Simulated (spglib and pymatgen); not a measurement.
# CeScPd6: a form to analyse

The cell below is in an arbitrary setting: basis, origin, orientation and order of atoms are not standard.

```
CeScPd6
1.0
    0.00000     0.00000    -8.07430
    0.00000     4.06419     0.00000
    4.06419     4.06419    -8.07430
Ce Pd Sc
1 6 1
Direct
  0.93989   0.97103   0.98506
  0.68305   0.47103   0.98506
  0.18305   0.47103   0.48506
  0.69673   0.47103   0.48506
  0.93989   0.97103   0.48506
  0.19673   0.47103   0.98506
  0.43989   0.97103   0.48506
  0.43989   0.97103   0.98506
```

Q: Find the space group, the conventional cell and the occupied Wyckoff positions.

A: Tetragonal, point group 4/mmm, Pearson symbol tP8; the primitive cell holds 8 atoms. Sites, in one of the equivalent choices of origin:

Space group P4/mmm (No. 123); a = b = 4.0642 Å, c = 8.0743 Å, α = β = γ = 90.00°

```
atom  site  symmetry       x       y       z
----  ----  --------  ------  ------  ------
Ce      1a     4/mmm  0.0000  0.0000  0.0000
Sc      1b     4/mmm  0.0000  0.0000  0.5000
Pd      1c     4/mmm  0.5000  0.5000  0.0000
Pd      1d     4/mmm  0.5000  0.5000  0.5000
Pd      4i      2mm.  0.0000  0.5000  0.2568
```

The structure is the DFT-relaxed one (GGA, GGA+U or r2SCAN) of Materials Project entry mp-1226501. By spglib and pymatgen, symprec 0.01 Å.
